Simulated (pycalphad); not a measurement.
Computed with pycalphad from the COST 507 light-alloy database (1999), at 1 atm. The database dates from 1999; later assessments differ in places, in temperatures and in the compounds included. Phase fractions are per mole of atoms. Kinetics are ignored, which matters at the lower temperatures.

Problem. Give the equilibrium state of Ti-74.34W (wt.%) at 2527 °C.

Solution. LIQUID, fraction 0.699, with 57.4 W wt.%; BCC_A2, fraction 0.301, with 94.8 W wt.%.

Problem. Give the equilibrium state of Ti-74.34W (wt.%) at 277 °C.

Solution. BCC_A2, fraction 0.507, with 95.6 W wt.%; HCP_A3, fraction 0.493, with <0.01 W wt.%.

BCC_A2 is bcc; HCP_A3 is hcp.
